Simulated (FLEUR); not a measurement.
FLEUR MaX-8.1, DFT, PBE, all-electron FLAPW, scalar-relativistic valence: diamond-structure Si, atoms displaced (Si8), 8 atoms. Basis and mesh were picked for this test and aren't claimed converged.

```
Quantity                                                Value
----------------------------  -------------------------------
cell                          5.43, 5.43, 5.43 Å; 90, 90, 90°
distance to the nearest atom                   2.29 to 2.35 Å
task                                             ground state
k mesh                                                  2×2×2
jspins                                                      1
itmax                                                     100
minDistance                                  0.0001 me/bohr^3
fermiSmearingEnergy                             0.001 Hartree
imix                                       Anderson (default)
alpha                                          0.05 (default)
maxIterBroyd                                     15 (default)
precondParam                                      0 (default)
k-points after symmetry                                     8
basis functions                                          1024
bands                                                      25
symmetry operations                                         1
Kmax (1/bohr)                                             3.8
```

Machine: one whole node, Intel Xeon 6 (Granite Rapids), 96 cores on 1 socket, 2 hardware threads a core, 3 L3 cache groups, 3 NUMA nodes.

Each time is the median wall time of two to five repeats, run one at a time on the otherwise empty machine; start-up is included. Unless noted, each process is bound to its own block of adjacent cores. Build: conda-forge: Open MPI, OpenMP (LLVM), OpenBLAS on OpenMP threads, ScaLAPACK, FFTW, HDF5. Other compilers and libraries give other times. Scratch files lie in a memory file system. A preparatory run goes ahead and isn't timed. This build's BLAS runs threads of its own beside OpenMP's, on the same cores; «BLAS threads» counts them.

Ways to run it:
- 96 ranks
- 8 ranks × 4 threads, 4 BLAS threads
- 4 ranks
- 8 ranks

### Question
How does the memory of the whole job compare between these ways of running it?

### Answer
Most: 96 ranks, 7.3 GiB; least: 4 ranks, 0.65 GiB (peak over all processes with shared segments and scratch files, sampled up to once a second, or the high-water mark of the largest process where that is more).

| way | memory in all | wall time |
|---|---|---|
| 4 ranks | 0.65 GiB | 32 s |
| 8 ranks | 1.0 GiB | 21 s |
| 8 ranks × 4 threads, 4 BLAS threads | 1.2 GiB | 9.8 s |
| 96 ranks | 7.3 GiB | 16 s |
